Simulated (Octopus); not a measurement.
Octopus 16.4 input:

```
CalculationMode = gs
UnitsOutput = eV_Angstrom
PseudopotentialSet = hgh_lda
XCFunctional = lda_x + lda_c_pw
Radius = 4.5*angstrom
Spacing = 0.16*angstrom
SpinComponents = spin_polarized
ExtraStates = 0
MaximumIter = 4
%Species
 "F" | species_pseudo | set | pseudodojo_lda
 "B" | species_pseudo | set | pseudodojo_lda
%
%Coordinates
 "F" | -0.3587*angstrom | 0.0000*angstrom | -1.1058*angstrom
 "B" | 0.3587*angstrom | 0.0000*angstrom | -0.0002*angstrom
 "F" | -0.3586*angstrom | 0.0000*angstrom | 1.1058*angstrom
%
%Occupations
 1 | 1 | 1 | 1 | 1 | 1 | 1 | 1 | 1
 1 | 1 | 1 | 1 | 1 | 1 | 1 | 1 | 0
%
```

End of the output:

```
      3    dn      -15.012021    1.000000   ( 1.5E-03)
      3    up      -14.919282    1.000000   ( 3.1E-03)
      4    dn      -13.813525    1.000000   ( 1.8E-03)
      4    up      -13.806846    1.000000   ( 2.7E-03)
      5    dn      -12.742939    1.000000   ( 1.2E-03)
      5    up      -12.676245    1.000000   ( 2.9E-03)
      6    up      -12.546396    1.000000   ( 3.1E-03)
      6    dn      -12.379562    1.000000   ( 2.6E-03)
      7    dn      -11.337080    1.000000   ( 1.1E-03)
      7    up      -11.155009    1.000000   ( 1.8E-03)
      8    dn      -10.737573    1.000000   ( 1.3E-03)
      8    up      -10.613666    1.000000   ( 1.8E-03)
      9    up       -6.321058    1.000000   ( 3.9E-03)
      9    dn       -4.204631    0.000000   ( 5.7E-03)

Total Magnetic Moment:
 mz =   1.000000
Local Magnetic Moments (sphere radius [A] =   0.659):
 Ion                    mz
   1         F       0.040471
   2         B       0.196133
   3         F       0.040499

**********************************************************************

Info: Number of matrix-vector products:        655

Octopus emitted 4 warnings.

** Warning:
**   Unknown XC functional for species 'F'

** Warning:
**   Unable to read wavefunctions. Starting from scratch!

** Warning:
**   Some of the states are not fully converged!

** Warning:
**   SCF *not* converged after 4 iterations.
```

Cause and fix: MaximumIter stops the SCF loop before ConvRelDens is met. Raise it. That run converges in 16 iterations to -1418.036 eV.
